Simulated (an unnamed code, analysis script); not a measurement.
Entries from a set of simulations; values are calculated unless marked as measured.

### Magnetovolume effects in Nickel

It takes space group Fm-3m (No. 225, cubic). Conventional cell: a = 3.524 Å, b = 3.524 Å, c = 3.524 Å, α = 90.00°, β = 90.00°, γ = 90.00°. Ni has 12 Ni at 2.49 Å nearest.

```
method                        : PBE, PAW set soft_1; collinear runs of a cell scaled along its periodic directions, from three starts (and 3 further levels or steps)
program                       : the unnamed code and analysis script 1
settings of one run           : cutoff 420 eV, 20×20×20 k-mesh, Fermi-Dirac occupations, smearing width 0.05 eV, starting moments 1 μB
notes                         : The program’s warnings: stress SCF threshold loose. Both magnetic starts, which share one pattern of signs, end on one state at every size; other orders were not tried. The cell’s shape and the atoms were not relaxed.
lowest run                    : factor 1, initial moments
largest moment, initial start : 0.631 μB at 0.82 to 0.742 μB at 1.2
gain by magnetism             : 34.5 to 65.6 meV/atom
```

From a factor of 0.82 to 1.2 the largest moment goes from 0.63 to 0.742 μB. The moment grows with the cell, as narrower bands favour.

Wall times in the study that this comes from, which may hold more runs than are used here (unnamed code, Ni, 1 atom, cutoff 420 eV), on shared hosts:

| run | level | k-mesh | hardware | runs | wall time |
| --- | --- | --- | --- | --- | --- |
| SCF | PBE, spin-polarised | 16×16×16 | 2 threads of Arm Neoverse V1 | 1 | 2.5 s |
| SCF, from a saved state | PBE, spin-polarised | 19×19×19 | 2 threads of Arm Neoverse V1 | 1 | 2.5 s |
| SCF | PBE, spin-polarised | 20×20×20 | 1 thread of Arm Neoverse V1 | 18 | 7.4 to 14 s each |
| SCF | PBE | 20×20×20 | 1 thread of Arm Neoverse V1 | 9 | 2.7 to 2.9 s each |

Each time is that of one step. Some steps read the files of earlier runs, which need not all be listed here.

[Logs and program files are shortened in this print: banners, set-up blocks, solver, clock and traceback lines can be left out without a mark of their own.]

[Logs are printed without paths, hosts, clocks, repeated set-up lines and the standing remarks that a program may print on its own settings, such as how far it seeks lower states.]

[Hosts, paths, dates, database ids (printed as entryN), source tags and the programs' standing remarks are cut or masked in the printed files.]
